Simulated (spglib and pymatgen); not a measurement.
An unreduced description of a crystal follows.

```xyz
30
Lattice="6.9452 0.0000 0.0000 -4.1102 9.9524 9.0980 -1.7343 -6.7357 0.0000" Properties=species:S:1:pos:R:3 pbc="T T T"
O     -1.4371    -5.2505     0.6179
O      2.8486    -0.2139     1.3644
O     -0.8538     0.9358     5.6219
O      1.8872     6.7124     7.9575
O     -2.7604    -0.8449     3.5378
O     -0.3182     5.6751     6.8360
O     -3.4908     4.6411     7.9525
O      1.7951     2.8187     6.8196
O      4.4159    -2.2852     1.3594
O      2.1182     5.2721     5.7792
O      2.3040     1.0141     3.7461
O      4.5079     1.6085     2.4973
O      0.7308    -3.5886     0.8641
O     -0.3239    -1.2479     2.4809
O      0.2117     3.4914     3.6950
O     -2.9461     3.4131     5.5708
O     -1.3730     8.0158     8.4528
O     -0.9394     2.9420     8.6990
Si     2.8623     3.9911     6.5468
Si    -4.4021     5.5779     9.0195
Si     3.7599    -1.1507     0.2974
Si     3.4407     0.4361     2.7701
Si    -1.7469    -1.9422     2.7925
Si     1.1047     6.3694     6.5245
Sr     2.8660     3.5515     3.2821
Sr    -3.5081     0.8757     6.0348
Sr    -0.5373     3.3343     6.1318
Sr    -0.1049     1.0929     3.1851
Sr     0.3675    -1.0717     0.0880
Sr     3.1006    -4.4535     0.1309
```

### Question
Determine the space group and list the independent atoms.

### Answer
Triclinic, point group -1, Pearson symbol aP30; the primitive cell holds 30 atoms. Sites, in one of the equivalent choices of origin:

Space group P-1 (No. 2); a = 6.945 Å, b = 6.955 Å, c = 9.713 Å, α = 69.57°, β = 83.49°, γ = 75.56°

| atom | site | symmetry | x | y | z |
|---|---|---|---|---|---|
| Sr | 2i | 1 | 0.5848 | 0.2291 | 0.6513 |
| Sr | 2i | 1 | 0.0790 | 0.4109 | 0.3381 |
| Sr | 2i | 1 | 0.2407 | 0.2522 | 0.9976 |
| Si | 2i | 1 | 0.0432 | 0.0190 | 0.7051 |
| Si | 2i | 1 | 0.7311 | 0.2294 | 0.0207 |
| Si | 2i | 1 | 0.6157 | 0.3352 | 0.2924 |
| O | 2i | 1 | 0.0335 | 0.7403 | 0.3941 |
| O | 2i | 1 | 0.1373 | 0.1004 | 0.2607 |
| O | 2i | 1 | 0.8630 | 0.0053 | 0.1374 |
| O | 2i | 1 | 0.1335 | 0.6039 | 0.0559 |
| O | 2i | 1 | 0.3829 | 0.8378 | 0.0829 |
| O | 2i | 1 | 0.5606 | 0.3125 | 0.1379 |
| O | 2i | 1 | 0.2729 | 0.4764 | 0.7375 |
| O | 2i | 1 | 0.7670 | 0.1048 | 0.3768 |
| O | 2i | 1 | 0.4264 | 0.3698 | 0.3997 |

Structure: Materials Project mp-18313, relaxed with DFT. Worked out with spglib and pymatgen to 0.01 Å.
